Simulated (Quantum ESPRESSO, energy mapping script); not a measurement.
# CrAuS2: exchange couplings from total energies, part 2 of 3

How strongly do the moments of CrAuS2 couple under PBE+U (3.15 eV), QE, GBRV? The plan is to run several orders and fit a Heisenberg model.

PBE with U = 3.15 eV on Cr d, ortho-atomic projectors; plane waves, U on orthogonalised atomic orbitals unless named otherwise, collinear spin, no spin–orbit coupling.

So far. Step 3 (Parallel start in cell A (8 atoms)): The run ends ferromagnetic.

**4. Run 2 (compensated +−; cell A, 8 atoms)**

Level of this step: PBE with U = 3.15 eV on Cr d, ortho-atomic projectors, GBRV potentials (Quantum ESPRESSO).

This order reverses 4 of the 6 neighbours at 3.48 Å, 4 of the 6 neighbours at 6.03 Å and 0 of the 6 neighbours at 6.96 Å, counted for an average magnetic atom.

File pw.in:

```
&control
  calculation = 'scf'
  prefix = 'pw'
  outdir = './tmp/'
  pseudo_dir = './pseudo/'
  verbosity = 'low'
/
&system
  ibrav = 0
  nat = 8
  ntyp = 4
  ecutwfc = 45
  ecutrho = 360
  nbnd = 50
  occupations = 'smearing'
  smearing = 'fd'
  degauss = 0.00367493
  nspin = 2
  starting_magnetization(1) = 0.2143
  starting_magnetization(2) = -0.2143
/
&electrons
  conv_thr = 2.0e-08
  electron_maxstep = 120
  mixing_beta = 0.3
  mixing_mode = 'plain'
/
ATOMIC_SPECIES
  Cr1 51.9961 Cr.upf
  Cr2 51.9961 Cr.upf
  S 32.0600 S.upf
  Au 196.9666 Au.upf
CELL_PARAMETERS angstrom
  -3.48230000 0.00000000 0.00000000
  0.00000000 6.03152053 0.00000000
  1.74115000 -1.00525342 -7.15433333
ATOMIC_POSITIONS crystal
  Cr1 0.50010000 0.83336667 0.00020000
  Cr2 0.00010000 0.33336667 0.00020000
  S 0.58955000 0.52985000 0.17910000
  S 0.08955000 0.02985000 0.17910000
  S 0.91205000 0.63735000 0.82410000
  S 0.41205000 0.13735000 0.82410000
  Au 0.75095000 0.58365000 0.50190000
  Au 0.25095000 0.08365000 0.50190000
K_POINTS automatic
  7 4 7 0 0 0
HUBBARD {ortho-atomic}
U Cr1-3d 3.15
U Cr2-3d 3.15
```

Command:

```console
> OMP_NUM_THREADS=1 mpirun -n 4 pw.x -nk 4 -in pw.in > pw.out
```

The log of the run:

```text
[banner, memory and clock lines left out]
Program PWSCF v.7.5 starts
[...]
unit-cell volume          =    1014.0486 (a.u.)^3
     number of atoms/cell      =            8
[...]
number of electrons       =        74.00
     number of Kohn-Sham states=           50
     kinetic-energy cutoff     =      45.0000  Ry
     charge density cutoff     =     360.0000  Ry
     scf convergence threshold =      2.0E-08
[...]
Exchange-correlation= SLA  PW   PBE  PBE
[...]
Hubbard projectors: ortho-atomic
     Hubbard parameters of DFT+U (Dudarev formulation) in eV:
[...]
atomic species   magnetization
[...]
2 Sym. Ops. (no inversion) found
[...]
number of k points=    60  Fermi-Dirac smearing, width (Ry)=  0.0037
[...]
Number of occupied Hubbard levels =    6.8000
     Atomic wfc used for Hubbard projectors are orthogonalized
[...]
iteration #  1     ecut=    45.00 Ry     beta= 0.30
[...]
Number of occupied Hubbard levels =   16.8536
[...]
total energy              =    -643.51816499 Ry
     estimated scf accuracy    <      75.48095788 Ry
     total magnetization       =     0.00 Bohr mag/cell
     absolute magnetization    =     3.38 Bohr mag/cell
     iteration #  2     ecut=    45.00 Ry     beta= 0.30
[...]
total energy              =    -670.11598887 Ry
     estimated scf accuracy    <     174.55392895 Ry
     total magnetization       =     0.00 Bohr mag/cell
     absolute magnetization    =     0.23 Bohr mag/cell
     iteration #  3     ecut=    45.00 Ry     beta= 0.30
[...]
total energy              =    -678.15659910 Ry
     estimated scf accuracy    <      32.27068210 Ry
     total magnetization       =     0.00 Bohr mag/cell
     absolute magnetization    =     0.57 Bohr mag/cell
[...]
total energy              =    -677.39688472 Ry
[...]
iteration # 20     ecut=    45.00 Ry     beta= 0.30
[...]
total energy              =    -677.39688479 Ry
     estimated scf accuracy    <       0.00000006 Ry
     total magnetization       =    -0.00 Bohr mag/cell
     absolute magnetization    =     6.91 Bohr mag/cell
     iteration # 21     ecut=    45.00 Ry     beta= 0.30
[...]
Magnetic moment per site  (integrated on atomic sphere of radius R)
     atom   1 (R=0.281)  charge= 11.8357  magn=  2.8032
     atom   2 (R=0.281)  charge= 11.8357  magn= -2.8032
     atom   3 (R=0.273)  charge=  3.8932  magn=  0.0311
[...]
atom   7 (R=0.273)  charge=  7.6242  magn=  0.0000
     atom   8 (R=0.273)  charge=  7.6242  magn= -0.0000
     End of self-consistent calculation
     =================== HUBBARD OCCUPATIONS ===================
     ------------------------ ATOM    1 ------------------------
     Tr[ns(  1)] (up, down, total) =   3.80791  0.60273  4.41064
     Atomic magnetic moment for atom   1 =   3.20518
     SPIN  1
     eigenvalues:
       0.435  0.457  0.970  0.973  0.973
     eigenvectors (columns):
       0.000 -0.011 -0.984 -0.000 -0.175
      -0.827 -0.000 -0.000 -0.562  0.000
[...]
occupation matrix ns (before diag.):
[...]
SPIN  2
     eigenvalues:
[...]
eigenvectors (columns):
[...]
occupation matrix ns (before diag.):
[...]
------------------------ ATOM    2 ------------------------
     Tr[ns(  2)] (up, down, total) =   0.60272  3.80793  4.41065
     Atomic magnetic moment for atom   2 =  -3.20521
     SPIN  1
     eigenvalues:
[...]
eigenvectors (columns):
[...]
occupation matrix ns (before diag.):
[...]
SPIN  2
     eigenvalues:
[...]
eigenvectors (columns):
[...]
occupation matrix ns (before diag.):
[...]
-0.004  0.000 -0.238  0.815 -0.000
       0.000 -0.250  0.000 -0.000  0.803
     Number of occupied Hubbard levels =    8.8213
     Number of k-points >= 100: set verbosity='high' to print the bands.
     the Fermi energy is     9.5693 ev
!    total energy              =    -677.39688484 Ry
     estimated scf accuracy    <          5.6E-09 Ry
     smearing contrib. (-TS)   =      -0.00000049 Ry
     internal energy E=F+TS    =    -677.39688434 Ry
     The total energy is F=E-TS. E is the sum of the following terms:
     one-electron contribution =    -260.59539890 Ry
     hartree contribution      =     173.70980541 Ry
     xc contribution           =    -203.56034520 Ry
     ewald contribution        =    -387.19613013 Ry
     Hubbard energy            =       0.24518448 Ry
     total magnetization       =    -0.00 Bohr mag/cell
     absolute magnetization    =     6.91 Bohr mag/cell
     convergence has been achieved in  21 iterations
```

Wall time 4.8 min (4 MPI ranks of Arm Neoverse V2, shared host); peak memory 1.8 GiB.

Spin moment in the sphere by atom:

```
atom  spin moment in the sphere (μB)
 Cr1                            2.80
 Cr2                           -2.80
  S3                            0.03
  S4                           -0.03
  S5                           -0.03
  S6                            0.03
 Au7                            0.00
 Au8                            0.00
```

The run ends antiferromagnetic, 22.97 meV a magnetic atom above the parallel order of its cell.

**5. Order 3: parallel, cell B of 12 atoms**

The parallel order again, as the reference for this cell.

File pw.in:

```
&control
  calculation = 'scf'
  prefix = 'pw'
  outdir = './tmp/'
  pseudo_dir = './pseudo/'
  verbosity = 'low'
/
&system
  ibrav = 0
  nat = 12
  ntyp = 3
  ecutwfc = 45
  ecutrho = 360
  nbnd = 78
  occupations = 'smearing'
  smearing = 'fd'
  degauss = 0.00367493
  nspin = 2
  starting_magnetization(1) = 0.2143
/
&electrons
  conv_thr = 3.0e-08
  electron_maxstep = 120
  mixing_beta = 0.3
  mixing_mode = 'plain'
/
ATOMIC_SPECIES
  Cr 51.9961 Cr.upf
  S 32.0600 S.upf
  Au 196.9666 Au.upf
CELL_PARAMETERS angstrom
  1.74115000 -3.01576026 0.00000000
  -1.74115000 -1.00525342 -7.15433333
  6.96460000 6.03152053 0.00000000
ATOMIC_POSITIONS crystal
  Cr 0.88891111 0.00020000 0.77782222
  Cr 0.55557778 0.00020000 0.11115556
  Cr 0.22224444 0.00020000 0.44448889
  S 0.68656667 0.17910000 0.37313333
  S 0.35323333 0.17910000 0.70646667
  S 0.01990000 0.17910000 0.03980000
  S 0.75823333 0.82410000 0.51646667
  S 0.42490000 0.82410000 0.84980000
  S 0.09156667 0.82410000 0.18313333
  Au 0.72243333 0.50190000 0.44486667
  Au 0.38910000 0.50190000 0.77820000
  Au 0.05576667 0.50190000 0.11153333
K_POINTS automatic
  7 4 7 0 0 0
HUBBARD {ortho-atomic}
U Cr-3d 3.15
```

The log of the run:

```text
[banner, memory and clock lines left out]
Program PWSCF v.7.5 starts
[...]
unit-cell volume          =    1521.0729 (a.u.)^3
     number of atoms/cell      =           12
[...]
number of electrons       =       111.00
     number of Kohn-Sham states=           78
     kinetic-energy cutoff     =      45.0000  Ry
     charge density cutoff     =     360.0000  Ry
[...]
The total energy is F=E-TS. E is the sum of the following terms:
     one-electron contribution =    -390.97538305 Ry
     hartree contribution      =     260.66914175 Ry
     xc contribution           =    -305.36401199 Ry
     ewald contribution        =    -580.79419539 Ry
     Hubbard energy            =       0.36404007 Ry
     total magnetization       =     9.00 Bohr mag/cell
     absolute magnetization    =    10.72 Bohr mag/cell
     convergence has been achieved in  22 iterations
[key lines of the parts left out:]
!    total energy              =   -1016.10041052 Ry
the Fermi energy is     9.5578 ev
```

It took 14 min on 4 MPI ranks; peak memory 3 GiB; 54 min of CPU time.

The run ends ferromagnetic. For each magnetic atom its energy differs from the parallel run of the first cell by -0.08 meV, an error that one common reference would have brought in.

**6. Order 4: uncompensated ++−, cell B of 12 atoms**

This order reverses 2.67 of the 6 neighbours at 3.48 Å, 4 of the 6 neighbours at 6.03 Å and 2.67 of the 6 neighbours at 6.96 Å, counted for an average magnetic atom.

Changes to pw.in since step 5:

```diff
@@ -10,6 +10,6 @@
   nat = 12
-  ntyp = 3
+  ntyp = 4
   ecutwfc = 45
   ecutrho = 360
-  nbnd = 78
+  nbnd = 75
   occupations = 'smearing'
@@ -19,2 +19,3 @@
   starting_magnetization(1) = 0.2143
+  starting_magnetization(2) = -0.2143
 /
@@ -27,3 +28,4 @@
 ATOMIC_SPECIES
-  Cr 51.9961 Cr.upf
+  Cr1 51.9961 Cr.upf
+  Cr2 51.9961 Cr.upf
   S 32.0600 S.upf
@@ -35,5 +37,5 @@
 ATOMIC_POSITIONS crystal
-  Cr 0.88891111 0.00020000 0.77782222
-  Cr 0.55557778 0.00020000 0.11115556
-  Cr 0.22224444 0.00020000 0.44448889
+  Cr1 0.88891111 0.00020000 0.77782222
+  Cr1 0.55557778 0.00020000 0.11115556
+  Cr2 0.22224444 0.00020000 0.44448889
   S 0.68656667 0.17910000 0.37313333
@@ -50,2 +52,3 @@
 HUBBARD {ortho-atomic}
-U Cr-3d 3.15
+U Cr1-3d 3.15
+U Cr2-3d 3.15
```

The log of the run:

```text
[banner, memory and clock lines left out]
Program PWSCF v.7.5 starts
[...]
unit-cell volume          =    1521.0729 (a.u.)^3
     number of atoms/cell      =           12
[...]
number of electrons       =       111.00
     number of Kohn-Sham states=           75
     kinetic-energy cutoff     =      45.0000  Ry
     charge density cutoff     =     360.0000  Ry
[...]
The total energy is F=E-TS. E is the sum of the following terms:
     one-electron contribution =    -390.92526914 Ry
     hartree contribution      =     260.60375875 Ry
     xc contribution           =    -305.34886522 Ry
     ewald contribution        =    -580.79419539 Ry
     Hubbard energy            =       0.36654399 Ry
     total magnetization       =     3.00 Bohr mag/cell
     absolute magnetization    =    10.52 Bohr mag/cell
     convergence has been achieved in  22 iterations
[key lines of the parts left out:]
!    total energy              =   -1016.09802778 Ry
the Fermi energy is     9.5699 ev
```

Wall time 13 min (4 MPI ranks); peak memory 3 GiB.

The run ends ferrimagnetic, 10.80 meV a magnetic atom above the parallel order of its cell.

**7. Order 5: parallel, cell C of 12 atoms**

The parallel order again, as the reference for this cell.

This run holds the same structure in another cell (a 3.482 → 6.032 Å, b 7.431 → 6.032 Å, c 9.213 → 7.431 Å, α 105.4 → 82.2°, β 100.9 → 74.3°, γ 90.0 → 60.0°).

File pw.in:

```
&control
  calculation = 'scf'
  prefix = 'pw'
  outdir = './tmp/'
  pseudo_dir = './pseudo/'
  verbosity = 'low'
/
&system
  ibrav = 0
  nat = 12
  ntyp = 3
  ecutwfc = 45
  ecutrho = 360
  nbnd = 78
  occupations = 'smearing'
  smearing = 'fd'
  degauss = 0.00367493
  nspin = 2
  starting_magnetization(1) = 0.2143
/
&electrons
  conv_thr = 3.0e-08
  electron_maxstep = 120
  mixing_beta = 0.3
  mixing_mode = 'plain'
/
ATOMIC_SPECIES
  Cr 51.9961 Cr.upf
  S 32.0600 S.upf
  Au 196.9666 Au.upf
CELL_PARAMETERS angstrom
  -5.22345000 -3.01576026 0.00000000
  -5.22345000 3.01576026 0.00000000
  -1.74115000 -1.00525342 -7.15433333
ATOMIC_POSITIONS crystal
  Cr 0.99993333 0.66666667 0.00020000
  Cr 0.66660000 0.33333333 0.00020000
  Cr 0.33326667 0.00000000 0.00020000
  S 0.60696667 0.66666667 0.17910000
  S 0.27363333 0.33333333 0.17910000
  S 0.94030000 0.00000000 0.17910000
  S 0.39196667 0.66666667 0.82410000
  S 0.05863333 0.33333333 0.82410000
  S 0.72530000 0.00000000 0.82410000
  Au 0.49936667 0.66666667 0.50190000
  Au 0.16603333 0.33333333 0.50190000
  Au 0.83270000 0.00000000 0.50190000
K_POINTS automatic
  5 5 4 0 0 0
HUBBARD {ortho-atomic}
U Cr-3d 3.15
```

The log of the run:

```text
[banner, memory and clock lines left out]
Program PWSCF v.7.5 starts
[...]
unit-cell volume          =    1521.0729 (a.u.)^3
     number of atoms/cell      =           12
[...]
number of electrons       =       111.00
     number of Kohn-Sham states=           78
     kinetic-energy cutoff     =      45.0000  Ry
     charge density cutoff     =     360.0000  Ry
[...]
The total energy is F=E-TS. E is the sum of the following terms:
     one-electron contribution =    -390.97454856 Ry
     hartree contribution      =     260.66833540 Ry
     xc contribution           =    -305.36408709 Ry
     ewald contribution        =    -580.79419548 Ry
     Hubbard energy            =       0.36406253 Ry
     total magnetization       =     9.00 Bohr mag/cell
     absolute magnetization    =    10.72 Bohr mag/cell
     convergence has been achieved in  21 iterations
[key lines of the parts left out:]
!    total energy              =   -1016.10043471 Ry
the Fermi energy is     9.5695 ev
```

Elapsed: 8.5 min, on 4 MPI ranks; peak memory 2.5 GiB; 34 min of CPU time.

The run ends ferromagnetic. For each magnetic atom its energy differs from the parallel run of the first cell by -0.19 meV, an error that one common reference would have brought in.

**8. Run 6 (uncompensated ++−; cell C, 12 atoms)**

This order reverses 4 of the 6 neighbours at 3.48 Å, 0 of the 6 neighbours at 6.03 Å and 4 of the 6 neighbours at 6.96 Å, counted for an average magnetic atom.

Changes to pw.in since step 7:

```diff
@@ -10,6 +10,6 @@
   nat = 12
-  ntyp = 3
+  ntyp = 4
   ecutwfc = 45
   ecutrho = 360
-  nbnd = 78
+  nbnd = 75
   occupations = 'smearing'
@@ -19,2 +19,3 @@
   starting_magnetization(1) = 0.2143
+  starting_magnetization(2) = -0.2143
 /
@@ -27,3 +28,4 @@
 ATOMIC_SPECIES
-  Cr 51.9961 Cr.upf
+  Cr1 51.9961 Cr.upf
+  Cr2 51.9961 Cr.upf
   S 32.0600 S.upf
@@ -35,5 +37,5 @@
 ATOMIC_POSITIONS crystal
-  Cr 0.99993333 0.66666667 0.00020000
-  Cr 0.66660000 0.33333333 0.00020000
-  Cr 0.33326667 0.00000000 0.00020000
+  Cr1 0.99993333 0.66666667 0.00020000
+  Cr1 0.66660000 0.33333333 0.00020000
+  Cr2 0.33326667 0.00000000 0.00020000
   S 0.60696667 0.66666667 0.17910000
@@ -50,2 +52,3 @@
 HUBBARD {ortho-atomic}
-U Cr-3d 3.15
+U Cr1-3d 3.15
+U Cr2-3d 3.15
```

The log of the run:

```text
[banner, memory and clock lines left out]
Program PWSCF v.7.5 starts
[...]
unit-cell volume          =    1521.0729 (a.u.)^3
     number of atoms/cell      =           12
[...]
number of electrons       =       111.00
     number of Kohn-Sham states=           75
     kinetic-energy cutoff     =      45.0000  Ry
     charge density cutoff     =     360.0000  Ry
[...]
The total energy is F=E-TS. E is the sum of the following terms:
     one-electron contribution =    -390.90556076 Ry
     hartree contribution      =     260.57817960 Ry
     xc contribution           =    -305.34324481 Ry
     ewald contribution        =    -580.79419548 Ry
     Hubbard energy            =       0.36770510 Ry
     total magnetization       =     3.00 Bohr mag/cell
     absolute magnetization    =    10.41 Bohr mag/cell
     convergence has been achieved in  21 iterations
[key lines of the parts left out:]
!    total energy              =   -1016.09711669 Ry
the Fermi energy is     9.6231 ev
```

Run time: 8.3 min. Hardware: 4 MPI ranks; peak memory 2.5 GiB; 33 min of CPU time.

The run ends ferrimagnetic, 15.05 meV a magnetic atom above the parallel order of its cell.

**9. Order 7: parallel, cell D of 8 atoms**

A new cell needs its own zero of energy.

File pw.in:

```
&control
  calculation = 'scf'
  prefix = 'pw'
  outdir = './tmp/'
  pseudo_dir = './pseudo/'
  verbosity = 'low'
/
&system
  ibrav = 0
  nat = 8
  ntyp = 3
  ecutwfc = 45
  ecutrho = 360
  nbnd = 53
  occupations = 'smearing'
  smearing = 'fd'
  degauss = 0.00367493
  nspin = 2
  starting_magnetization(1) = 0.2143
/
&electrons
  conv_thr = 2.0e-08
  electron_maxstep = 120
  mixing_beta = 0.3
  mixing_mode = 'plain'
/
ATOMIC_SPECIES
  Cr 51.9961 Cr.upf
  S 32.0600 S.upf
  Au 196.9666 Au.upf
CELL_PARAMETERS angstrom
  -1.74115000 3.01576026 0.00000000
  -5.22345000 -3.01576026 0.00000000
  1.74115000 1.00525342 7.15433333
ATOMIC_POSITIONS crystal
  Cr 0.50000000 0.83326667 0.99980000
  Cr 0.00000000 0.33326667 0.99980000
  S 0.50000000 0.44030000 0.82090000
  S 0.00000000 0.94030000 0.82090000
  S 0.50000000 0.22530000 0.17590000
  S 0.00000000 0.72530000 0.17590000
  Au 0.50000000 0.33270000 0.49810000
  Au 0.00000000 0.83270000 0.49810000
K_POINTS automatic
  7 4 4 0 0 0
HUBBARD {ortho-atomic}
U Cr-3d 3.15
```

The log of the run:

```text
[banner, memory and clock lines left out]
Program PWSCF v.7.5 starts
[...]
unit-cell volume          =    1014.0486 (a.u.)^3
     number of atoms/cell      =            8
[...]
number of electrons       =        74.00
     number of Kohn-Sham states=           53
     kinetic-energy cutoff     =      45.0000  Ry
     charge density cutoff     =     360.0000  Ry
[...]
The total energy is F=E-TS. E is the sum of the following terms:
     one-electron contribution =    -260.64988462 Ry
     hartree contribution      =     173.77901331 Ry
     xc contribution           =    -203.57596232 Ry
     ewald contribution        =    -387.19613032 Ry
     Hubbard energy            =       0.24269932 Ry
     total magnetization       =     6.00 Bohr mag/cell
     absolute magnetization    =     7.15 Bohr mag/cell
     convergence has been achieved in  21 iterations
[key lines of the parts left out:]
!    total energy              =    -677.40026585 Ry
the Fermi energy is     9.5738 ev
```

Wall time 3.4 min (4 MPI ranks); peak memory 1.6 GiB; 14 min of CPU time.

The run ends ferromagnetic. For each magnetic atom its energy differs from the parallel run of the first cell by -0.03 meV, an error that one common reference would have brought in.

(Part 2 of 3 ends here.)

[Logs and program files are shortened in this print: banners, set-up blocks, solver, clock and traceback lines can be left out without a mark of their own.]

[Logs are printed without paths, hosts, clocks, repeated set-up lines and the standing remarks that a program may print on its own settings, such as how far it seeks lower states.]

[Hosts, paths, dates, database ids (printed as entryN), source tags and the programs' standing remarks are cut or masked in the printed files.]

[Where a cell is said to come from a database of computed structures, the database is the Materials Project.]
